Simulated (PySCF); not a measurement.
Gas-phase reaction: 4 PO2 + 2 PH2 → 4 HPO2 + P2

Method: PySCF energies (xtb for GFN2) plus ideal-gas RRHO corrections (1 bar). † marks an energy on the PBE0/def2-TZVP geometry and frequencies; other levels use their own. MP2 and CCSD(T) freeze the core. 6-31G* has spherical d functions here. Open shells (unrestricted): PO2 (multiplicity 2), PH2 (multiplicity 2); the rest are closed-shell singlets. GFN2 has no spin-polarisation term. B3LYP is the form with VWN-RPA correlation. PH2, HPO2: computed as isolated molecules; such fragments, hydroxides, amides, oligomers or adducts are transient or little studied in the gas. MP2 isn't extrapolated to the basis-set limit; its ΔH°(298 K) is -801.3 kJ in def2-SVP and -790.5 kJ in def2-TZVPP. CCSD(T) isn't extrapolated to the basis-set limit; its ΔH°(298 K) is -805.4 kJ in def2-SVP and -787.9 kJ in def2-TZVPP. The harmonic model lacks anharmonicity and excited electronic states, which grow with temperature; levels with a mode under 35 cm⁻¹ are left out. Internal rotation in HPO2 is treated as a harmonic vibration of one conformer, which makes the entropy rough.

| level | ΔE electronic, kJ | ΔH°(298 K), kJ | ΔS°(298 K), J/K | ΔG°(1000 K), kJ |
|---|---|---|---|---|
| B3LYP/def2-TZVP† | -759 | -714 | -179 | -539 |
| BLYP/def2-TZVP† | -707 | -662 | -179 | -487 |
| CCSD(T)/def2-TZVPP† | -833 | -788 | -179 | -612 |
| GFN2-xTB | -967 | -929 | -177 | -756 |
| HF/6-31G* | -704 | -655 | -180 | -478 |
| HF/def2-TZVP† | -687 | -642 | -179 | -467 |
| MP2/def2-SVP† | -846 | -801 | -179 | -626 |
| MP2/def2-TZVPP† | -835 | -791 | -179 | -615 |
| PBE/def2-SVP | -773 | -729 | -179 | -554 |
| PBE0/def2-SVP† | -832 | -787 | -179 | -611 |
| PBE0/def2-TZVP | -767 | -722 | -179 | -547 |
ΔH° is lowest at GFN2-xTB and highest at HF/def2-TZVP†. No reference value is set beside these.
